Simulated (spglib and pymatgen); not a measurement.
**La₄Te₃N₂ in Pnma**

Space group Pnma (No. 62); a = 7.5163 Å, b = 11.8787 Å, c = 11.6990 Å, α = β = γ = 90.00°

| atom | site | symmetry | x | y | z |
|---|---|---|---|---|---|
| La | 8d | 1 | 0.1474 | 0.0498 | 0.3910 |
| La | 4c | .m. | 0.2244 | 0.2500 | 0.0305 |
| La | 4c | .m. | 0.0887 | 0.2500 | 0.6577 |
| Te | 8d | 1 | 0.0675 | 0.5781 | 0.1367 |
| Te | 4c | .m. | 0.4180 | 0.2500 | 0.2711 |
| N | 8d | 1 | 0.0547 | 0.6218 | 0.4670 |

Problem. Expand the sites to the full conventional cell.

Solution. 36 atoms, in fractional coordinates:

```csv
atom,x,y,z
La,0.1474,0.0498,0.3910
La,0.1474,0.4502,0.3910
La,0.3526,0.5498,0.8910
La,0.3526,0.9502,0.8910
La,0.6474,0.0498,0.1090
La,0.6474,0.4502,0.1090
La,0.8526,0.5498,0.6090
La,0.8526,0.9502,0.6090
La,0.2244,0.2500,0.0305
La,0.2756,0.7500,0.5305
La,0.7244,0.2500,0.4695
La,0.7756,0.7500,0.9695
La,0.0887,0.2500,0.6577
La,0.4113,0.7500,0.1577
La,0.5887,0.2500,0.8423
La,0.9113,0.7500,0.3423
Te,0.0675,0.5781,0.1367
Te,0.0675,0.9219,0.1367
Te,0.4325,0.0781,0.6367
Te,0.4325,0.4219,0.6367
Te,0.5675,0.5781,0.3633
Te,0.5675,0.9219,0.3633
Te,0.9325,0.0781,0.8633
Te,0.9325,0.4219,0.8633
Te,0.0820,0.7500,0.7711
Te,0.4180,0.2500,0.2711
Te,0.5820,0.7500,0.7289
Te,0.9180,0.2500,0.2289
N,0.0547,0.6218,0.4670
N,0.0547,0.8782,0.4670
N,0.4453,0.1218,0.9670
N,0.4453,0.3782,0.9670
N,0.5547,0.6218,0.0330
N,0.5547,0.8782,0.0330
N,0.9453,0.1218,0.5330
N,0.9453,0.3782,0.5330
```

Coordinates from mp-641010 of the Materials Project (computed, not measured). (spglib and pymatgen; tolerance 0.01 Å.)
